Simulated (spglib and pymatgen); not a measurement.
ErCuPbSe₃ in Pnma

Space group Pnma (No. 62); a = 10.5678 Å, b = 4.0493 Å, c = 13.6337 Å, α = β = γ = 90.00°

```tsv
atom	site	symmetry	x	y	z
Er	4c	.m.	0.0111	0.2500	0.2443
Cu	4c	.m.	0.2432	0.2500	0.7184
Pb	4c	.m.	0.2691	0.2500	0.0062
Se	4c	.m.	0.2582	0.2500	0.3285
Se	4c	.m.	0.0514	0.2500	0.6139
Se	4c	.m.	0.0760	0.7500	0.1067
```

Q: What layers does a cut along (011) meet, and what is the surface unit cell?

A: Surface mesh 10.568 Å × 14.222 Å, angle 90.0°, area 150.30 Å². The stacking repeats (up to a lateral shift) every 3.882 Å. Layers (atoms within 0.1 Å grouped), per mesh:

```json
[
 {"layer": "1", "height (Å)": "0.00", "atoms": "Se2", "gap to next (Å)": "0.30"},
 {"layer": "2", "height (Å)": "0.30", "atoms": "Er4", "gap to next (Å)": "0.30"},
 {"layer": "3", "height (Å)": "0.61", "atoms": "Se2", "gap to next (Å)": "0.64"},
 {"layer": "4", "height (Å)": "1.25", "atoms": "Pb2", "gap to next (Å)": "0.45"},
 {"layer": "5", "height (Å)": "1.70", "atoms": "Se4", "gap to next (Å)": "0.42"},
 {"layer": "6", "height (Å)": "2.12", "atoms": "Cu2", "gap to next (Å)": "0.25"},
 {"layer": "7", "height (Å)": "2.37", "atoms": "Cu2", "gap to next (Å)": "0.42"},
 {"layer": "8", "height (Å)": "2.79", "atoms": "Se4", "gap to next (Å)": "0.45"},
 {"layer": "9", "height (Å)": "3.24", "atoms": "Pb2", "gap to next (Å)": "0.64"}
]
```

Structure: Materials Project mp-567983, relaxed with DFT. (spglib and pymatgen; tolerance 0.01 Å.)
